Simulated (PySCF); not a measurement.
Gas-phase reaction: 6 CH3 + C3H6 (cyclic) → 3 C3H8

Computed with PySCF and rigid-rotor harmonic-oscillator thermochemistry at 1 bar. Table values come from the NASA 1993 polynomials. † marks an energy on the PBE0/def2-TZVP geometry and frequencies; other levels use their own. MP2 and CCSD(T) freeze the core. 6-31G* has spherical d functions here. Open shells (unrestricted): CH3 (multiplicity 2); the rest are closed-shell singlets. MP2 isn't extrapolated to the basis-set limit; its ΔH°(298 K) is -1277.7 kJ in def2-SVP and -1271.0 kJ in def2-TZVPP. CCSD(T) isn't extrapolated to the basis-set limit; its ΔH°(298 K) is -1240.3 kJ in def2-SVP and -1223.8 kJ in def2-TZVPP. The harmonic model lacks anharmonicity and excited electronic states, which grow with temperature; levels with a mode under 35 cm⁻¹ are left out. Internal rotation in C3H8 is treated as a harmonic vibration of one conformer, which makes the entropy rough.

```json
[
 {"level": "table", "ΔH°(298 K), kJ": "-1248.7", "minus table": "-", "ΔG°(2000 K), kJ": "-39.0"},
 {"level": "CCSD(T)/def2-SVP†", "ΔH°(298 K), kJ": "-1240.3", "minus table": "8.4", "ΔG°(2000 K), kJ": "-8.6"},
 {"level": "HF/6-31G*", "ΔH°(298 K), kJ": "-874.3", "minus table": "374.4", "ΔG°(2000 K), kJ": "432.2"},
 {"level": "HF/def2-TZVP†", "ΔH°(298 K), kJ": "-833.9", "minus table": "414.8", "ΔG°(2000 K), kJ": "397.8"},
 {"level": "MP2/def2-SVP†", "ΔH°(298 K), kJ": "-1277.7", "minus table": "-29.0", "ΔG°(2000 K), kJ": "-46.1"},
 {"level": "MP2/def2-TZVPP†", "ΔH°(298 K), kJ": "-1271.0", "minus table": "-22.3", "ΔG°(2000 K), kJ": "-39.3"},
 {"level": "r2SCAN/def2-TZVP†", "ΔH°(298 K), kJ": "-1139.4", "minus table": "109.3", "ΔG°(2000 K), kJ": "92.3"}
]
```
